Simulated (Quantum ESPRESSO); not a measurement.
## Mg in CaS: quadrupolar couplings

Host, cell and atoms relaxed with PBE and no dispersion term (field gradients by PBE PAW (JTH datasets; density from pw.x of a modified build of Quantum ESPRESSO, gradients reconstructed from it by a script), 20 Ha, k-mesh 4×4×4 through Γ):

| site | site symmetry | Vzz (10²¹ V/m²) | η_Q | ∣C_Q∣ (MHz) |
|---|---|---|---|---|
| Ca (atoms 1, 3, 5, 7) | m-3m | 0 | – | 0 (⁴³Ca) |
| S (atoms 2, 4, 6, 8) | m-3m | 0 | – | 0 (³³S) |

Its cell: a = b = c = 5.7063 Å, α = β = γ = 90.00°.

Changed cell (atom 1 is the new one; 20 Ha, k-mesh 4×4×4 through Γ):

```
CELL_PARAMETERS angstrom
      5.60975     0.00000     0.00000
      0.00000     5.60975     0.00000
      0.00000     0.00000     5.60975
ATOMIC_POSITIONS crystal
  Mg 0.00000 0.00000 0.00000
  S  0.50000 0.00000 0.00000
  Ca 0.00000 0.50000 0.50000
  S  0.50000 0.50000 0.50000
  Ca 0.50000 0.00000 0.50000
  S  0.00000 0.00000 0.50000
  Ca 0.50000 0.50000 0.00000
  S  0.00000 0.50000 0.00000
```
The cell was made here from a computed Materials Project entry: one of 4 Ca replaced by Mg, cell and atoms relaxed (PBE without dispersion, pw.x of Quantum ESPRESSO, symmetry kept). The parent is CaS in Fm-3m; whether this form has been observed was not checked. The swapped cell is a model, not a known phase. Stability against distortions was not tested.

Quadrupole moments taken as inputs (sizes, barn, from the tables of PySCF and pymatgen): ⁴³Ca 0.0408, ³³S 0.0678, ²⁵Mg 0.199.

Convention: |Vzz| is the largest principal value, η_Q = (Vxx − Vyy)/Vzz, |C_Q| = |eQVzz/h|. Cores are frozen. Against all-electron runs on small test molecules, this scheme's |Vzz| missed by −3 % on S. Static lattice: thermal averaging is not included.

Question: What do the sites of the changed cell show?

Answer: 
```tsv
site	distance to atom 1 (Å)	Vzz (10²¹ V/m²)	η_Q	∣C_Q∣ (MHz)
Mg (atom 1)	–	0	–	0
S1 (atoms 2, 6, 8)	2.80	5.55	0.00	9.11
Ca (atoms 3, 5, 7)	3.97	under 0.2	–	under 0.19
S2 (atom 4)	4.86	0	–	0
```
The swap repeats in every cell, so this is an ordered compound and not a dilute impurity.
